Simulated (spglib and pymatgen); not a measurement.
## TlHg6Se4Br5: a form to analyse

```cif
data_Br20Hg24Se16Tl4
_chemical_formula_sum 'Tl4 Hg24 Se16 Br20'
_space_group_name_H-M_alt 'I4/m'
_space_group_IT_number 87
_space_group_name_Hall '-I 4'
_cell_length_a 14.92535
_cell_length_b 14.92535
_cell_length_c 9.09104
_cell_angle_alpha 90.000
_cell_angle_beta 90.000
_cell_angle_gamma 90.000
loop_
_atom_site_label
_atom_site_type_symbol
_atom_site_symmetry_multiplicity
_atom_site_Wyckoff_symbol
_atom_site_fract_x
_atom_site_fract_y
_atom_site_fract_z
_atom_site_occupancy
Tl1 Tl 4 d 0.00000 0.50000 0.25000 1
Hg1 Hg 16 i 0.03940 0.17640 0.26220 1
Hg2 Hg 8 h 0.23950 0.13630 0.00000 1
Se1 Se 16 i 0.20410 0.13010 0.27680 1
Br1 Br 2 b 0.00000 0.00000 0.50000 1
Br2 Br 2 a 0.00000 0.00000 0.00000 1
Br3 Br 8 h 0.43010 0.16850 0.00000 1
Br4 Br 8 h 0.06690 0.31250 0.00000 1
```

List the strongest reflections for Ag Kα radiation (λ = 0.560885 Å).

Simulated powder pattern, Ag Kα, λ = 0.560885 Å (kinematic, ideal powder, no thermal factors, no anomalous dispersion; the 30 strongest lines at most, above 1 %, up to 2θ = 30°):

```json
[
 {"2θ (°)": "3.05", "I/Imax (%)": "17", "hkl": "(110)"},
 {"2θ (°)": "5.98", "I/Imax (%)": "24", "hkl": "(121)+(211)"},
 {"2θ (°)": "6.81", "I/Imax (%)": "32", "hkl": "(130)+(310)"},
 {"2θ (°)": "7.07", "I/Imax (%)": "11", "hkl": "(002)"},
 {"2θ (°)": "8.29", "I/Imax (%)": "12", "hkl": "(202)"},
 {"2θ (°)": "8.54", "I/Imax (%)": "15", "hkl": "(321)+(231)"},
 {"2θ (°)": "9.64", "I/Imax (%)": "11", "hkl": "(240)+(420)"},
 {"2θ (°)": "9.83", "I/Imax (%)": "100", "hkl": "(312)+(132)"},
 {"2θ (°)": "11.00", "I/Imax (%)": "76", "hkl": "(150)+(510)"},
 {"2θ (°)": "11.57", "I/Imax (%)": "41", "hkl": "(332)"},
 {"2θ (°)": "11.67", "I/Imax (%)": "9.6", "hkl": "(123)"},
 {"2θ (°)": "11.97", "I/Imax (%)": "42", "hkl": "(422)+(242)"},
 {"2θ (°)": "12.95", "I/Imax (%)": "9.3", "hkl": "(600)"},
 {"2θ (°)": "13.65", "I/Imax (%)": "31", "hkl": "(260)+(620)"},
 {"2θ (°)": "14.18", "I/Imax (%)": "36", "hkl": "(004)"},
 {"2θ (°)": "14.77", "I/Imax (%)": "15", "hkl": "(602)"},
 {"2θ (°)": "15.39", "I/Imax (%)": "13", "hkl": "(262)+(622)"},
 {"2θ (°)": "15.57", "I/Imax (%)": "24", "hkl": "(640)+(460)"},
 {"2θ (°)": "16.45", "I/Imax (%)": "11", "hkl": "(370)+(730)"},
 {"2θ (°)": "16.85", "I/Imax (%)": "19", "hkl": "(712)+(552)"},
 {"2θ (°)": "16.91", "I/Imax (%)": "9.8", "hkl": "(613)+(163)"},
 {"2θ (°)": "17.12", "I/Imax (%)": "22", "hkl": "(642)+(462)"},
 {"2θ (°)": "17.98", "I/Imax (%)": "38", "hkl": "(154)+(514)"},
 {"2θ (°)": "19.73", "I/Imax (%)": "20", "hkl": "(264)+(624)"},
 {"2θ (°)": "19.93", "I/Imax (%)": "20", "hkl": "(572)+(752)"},
 {"2θ (°)": "20.85", "I/Imax (%)": "20", "hkl": "(912)+(192)"},
 {"2θ (°)": "21.12", "I/Imax (%)": "19", "hkl": "(644)+(464)"},
 {"2θ (°)": "22.42", "I/Imax (%)": "9.7", "hkl": "(316)+(136)"},
 {"2θ (°)": "25.04", "I/Imax (%)": "11", "hkl": "(934)+(606)"},
 {"2θ (°)": "28.63", "I/Imax (%)": "9.3", "hkl": "(3 11 4)+(974)"}
]
```

Coordinates from mp-1202157 of the Materials Project (computed, not measured). Analysis: spglib and pymatgen, 0.01 Å.
